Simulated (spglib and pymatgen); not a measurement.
Simulated powder pattern, Fe Kα, λ = 1.93735 Å (kinematic, ideal powder, no thermal factors, no anomalous dispersion; the 14 strongest lines at most, above 1 %, up to 2θ = 90°):

```json
[
 {"2θ (°)": "21.55", "I/Imax (%)": "100"},
 {"2θ (°)": "30.66", "I/Imax (%)": "10"},
 {"2θ (°)": "37.79", "I/Imax (%)": "18"},
 {"2θ (°)": "43.92", "I/Imax (%)": "95"},
 {"2θ (°)": "49.42", "I/Imax (%)": "96"},
 {"2θ (°)": "54.51", "I/Imax (%)": "13"},
 {"2θ (°)": "59.29", "I/Imax (%)": "88"},
 {"2θ (°)": "63.85", "I/Imax (%)": "1.1"},
 {"2θ (°)": "68.23", "I/Imax (%)": "82"},
 {"2θ (°)": "72.49", "I/Imax (%)": "2.4"},
 {"2θ (°)": "76.64", "I/Imax (%)": "21"},
 {"2θ (°)": "80.73", "I/Imax (%)": "15"},
 {"2θ (°)": "84.77", "I/Imax (%)": "16"}
]
```

Problem. To which candidate does the pattern belong?
A) Sm2GaNi2, Immm (No. 71), a = 4.2363 Å, b = 5.3605 Å, c = 8.3768 Å, α = β = γ = 90.00°
B) Tm2GaNi2, Immm (No. 71), a = 4.1443 Å, b = 5.2602 Å, c = 8.0096 Å, α = β = γ = 90.00°
C) CaGa3Ni2, Cmcm (No. 63), a = 9.7861 Å, b = 7.7710 Å, c = 5.0969 Å, α = β = γ = 90.00°
D) Ca3(GaNi)4, I-43m (No. 217), a = b = c = 7.3273 Å, α = β = γ = 90.00°

Solution. D, Ca3(GaNi)4, I-43m (No. 217), a = b = c = 7.3273 Å, α = β = γ = 90.00°

Other candidates: Sm2GaNi2, DFT-relaxed, Materials Project mp-1206871; Tm2GaNi2, DFT-relaxed, Materials Project mp-1207025; CaGa3Ni2, DFT-relaxed, Materials Project mp-11431.

Structure: Materials Project mp-11285, relaxed with DFT. Worked out with spglib and pymatgen to 0.01 Å.
